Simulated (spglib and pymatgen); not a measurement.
```
Sr2NiO3F
1.0
   -1.91719     1.91719     6.57489
    1.91719    -1.91719     6.57489
    1.91719     1.91719    -6.57489
Sr Ni O F
2 1 3 1
Cartesian
  0.00000   0.00000   8.36207
  0.00000   0.00000   4.75022
  0.00000   0.00000  12.89624
  0.00000   1.91719   0.03077
  1.91719   0.00000   0.03077
  0.00000   0.00000  10.88078
  0.00000   0.00000   2.26834
```

### Question
Give the reciprocal lattice vectors (with 2π) and the volume of the Brillouin zone.

### Answer
rows in 1/Å:
```
0.0000  1.6386  0.4778
1.6386  0.0000  0.4778
1.6386  1.6386  0.0000
```

Zone volume 2.566 Å⁻³.

### Question
How many irreducible k-points remain of a Γ-centred 12×12×12 mesh, with time reversal?

### Answer
163 of 1728.

Coordinates from mp-1218709 of the Materials Project (computed, not measured). Worked out with spglib and pymatgen to 0.01 Å.
